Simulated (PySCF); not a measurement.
Gas-phase reaction: F + 2 Cl + C2F5 ⇌ 2 CClF3

Computed with PySCF and rigid-rotor harmonic-oscillator thermochemistry at 1 bar. † marks an energy on the PBE0/def2-TZVP geometry and frequencies; other levels use their own. MP2 and CCSD(T) freeze the core. 6-31G* has spherical d functions here. Open shells (unrestricted): F (multiplicity 2), Cl (multiplicity 2), C2F5 (multiplicity 2); the rest are closed-shell singlets. Spin-orbit splitting is ignored; it lowers the true energy and changes the entropy of F, Cl. B3LYP is the form with VWN-RPA correlation. C2F5: computed as isolated molecules; such fragments, hydroxides, amides, oligomers or adducts are transient or little studied in the gas. MP2 isn't extrapolated to the basis-set limit. CCSD(T) isn't extrapolated to the basis-set limit.

```tsv
level	ΔH°(298 K), kJ
B3LYP/def2-TZVP†	(withheld)
BLYP/def2-TZVP†	-815
CCSD(T)/def2-SVP†	(withheld)
HF/6-31G*	(withheld)
HF/def2-TZVP†	-497
M06-2X/def2-TZVP†	-852
MP2/def2-SVP†	-828
PBE/def2-TZVP†	-883
PBE0/def2-QZVP†	-838
r2SCAN/def2-TZVP†	(withheld)
ωB97M-V/def2-TZVP†	-863
```

### Question
Some entries are withheld; supply them.

### Answer

- B3LYP/def2-TZVP†, ΔH°(298 K), kJ: -804
- CCSD(T)/def2-SVP†, ΔH°(298 K), kJ: -777
- HF/6-31G*, ΔH°(298 K), kJ: -478
- r2SCAN/def2-TZVP†, ΔH°(298 K), kJ: -847
